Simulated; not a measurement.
Input file for the program: R-PBE/def2-TZVPP on C4H10O (SMILES CCOCC).

Input for the program:
```yaml
crystal:
  periodic: [false, false, false]
  atoms:
    - {symbol: C, position_ang: [-2.12369290, -0.09354574, 0.06474458]}
    - {symbol: C, position_ang: [-0.99640486, -1.03685488, 0.46160030]}
    - {symbol: O, position_ang: [0.26141204, -0.68848065, -0.09207106]}
    - {symbol: C, position_ang: [0.88055380, 0.43611580, 0.50735093]}
    - {symbol: C, position_ang: [2.26804274, 0.58720555, -0.07860760]}
    - {symbol: H, position_ang: [-3.07621128, -0.47088190, 0.44347084]}
    - {symbol: H, position_ang: [-2.19045281, -0.01891947, -1.02185083]}
    - {symbol: H, position_ang: [-1.97983844, 0.90866816, 0.47064028]}
    - {symbol: H, position_ang: [-1.20589396, -2.04226736, 0.09260493]}
    - {symbol: H, position_ang: [-0.91625401, -1.09480789, 1.55634644]}
    - {symbol: H, position_ang: [0.29363958, 1.34560844, 0.32739158]}
    - {symbol: H, position_ang: [0.93339657, 0.29076746, 1.59622939]}
    - {symbol: H, position_ang: [2.21203542, 0.73461411, -1.15798630]}
    - {symbol: H, position_ang: [2.77478728, 1.44783124, 0.36208455]}
    - {symbol: H, position_ang: [2.86488082, -0.30505289, 0.11455107]}
basis:
  gaussian:
    orbitals: def2-TZVPP
hamiltonian:
  xc: {name: PBE}
scf: {lower_state_search: off}
```

The head of its log:

```
WARN dft: RAYON_NUM_THREADS=2 ignored (pool sized by the plan → 2); use --threads N
Functional definition: PBE
these checks for a lower state are left out or cut short: stability, starts, cluster_reference, orbital_swaps, neighbouring_geometries, increment
integrals: 0.22 GiB planned
1461 factors; their error is unknown
mean field: 1.72 GiB planned
mean field evaluation 1: about -6335.2468 eV, gradient 8.6e1 eV
mean field evaluation 2: about -6307.5369 eV, gradient 1.3e2 eV
```

Q: What total energy does the run end on?

A: -233.4397 hartree.
